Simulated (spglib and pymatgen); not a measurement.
**Ho₂C(NO)₂ in P-3m1**

Space group P-3m1 (No. 164); a = 3.7129 Å, b = 3.7129 Å, c = 8.1810 Å, α = 90.00°, β = 90.00°, γ = 120.00°

```json
[
 {"atom": "Ho", "site": "2d", "symmetry": "3m.", "x": "0.6667", "y": "0.3333", "z": "0.1766"},
 {"atom": "C", "site": "1b", "symmetry": "-3m.", "x": "0.0000", "y": "0.0000", "z": "0.5000"},
 {"atom": "N", "site": "2c", "symmetry": "3m.", "x": "0.0000", "y": "0.0000", "z": "0.3489"},
 {"atom": "O", "site": "2d", "symmetry": "3m.", "x": "0.3333", "y": "0.6667", "z": "0.1028"}
]
```

Question: Generate every atomic position in the conventional cell.

Answer: 7 atoms, in fractional coordinates:

```csv
atom,x,y,z
Ho,0.3333,0.6667,0.8234
Ho,0.6667,0.3333,0.1766
C,0.0000,0.0000,0.5000
N,0.0000,0.0000,0.3489
N,0.0000,0.0000,0.6511
O,0.3333,0.6667,0.1028
O,0.6667,0.3333,0.8972
```

Coordinates from mp-20374 of the Materials Project (computed, not measured). (spglib and pymatgen; tolerance 0.01 Å.)
